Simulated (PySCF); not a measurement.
These are PBE-D3(BJ)/def2-TZVP // B3LYP-D3(BJ)/def2-TZVP in PySCF 2.14.0 values and carry that method's errors. Gas-phase values, no solvent. One relaxed conformer stands for a flexible species; it need not be the lowest. Excitations are Tamm–Dancoff values on a coarser integration grid. The basis has no diffuse functions, so Rydberg states are missing or too high.

Reference species (SMILES): `O=[CH][GeH3]` (neutral, multiplicity 1).

```yaml
HOMO–LUMO gap: 3.01 eV
S1–T1 gap (TDA): 0.71 eV
S1 excitation (TDA): 3.31 eV
```

Changed species: `N#CCC=O` (X = cyanomethyl; the reference has X = germyl).

**Question.** What does the change do to the HOMO–LUMO gap, S1–T1 gap (TDA) and S1 excitation (TDA)?

**Answer.** the HOMO–LUMO gap rises by 0.91 eV, to 3.92 eV; the S1–T1 gap (TDA) falls by 0.07 eV, to 0.64 eV; the S1 excitation (TDA) goes up by 0.86 eV, to 4.17 eV.
